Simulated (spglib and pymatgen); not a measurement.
Space group Fm-3m (No. 225); a = b = c = 6.3883 Å, α = β = γ = 90.00°

```
atom  site  symmetry       x       y       z
----  ----  --------  ------  ------  ------
Gd      4a      m-3m  0.0000  0.0000  0.0000
Bi      4b      m-3m  0.5000  0.5000  0.5000
```

**Question.** How many optical modes are there at Γ, of which symmetry, and which show in IR and Raman spectra?

**Answer.** Point group m-3m, 2 atoms in the primitive cell, 6 modes. Γ = 2T1u. Acoustic: T1u. IR active: T1u. Raman active: none. Silent: none. (Labels as in phonopy's character tables, standard setting.)

Structure: Materials Project mp-614481, relaxed with DFT. By spglib and pymatgen, symprec 0.01 Å.
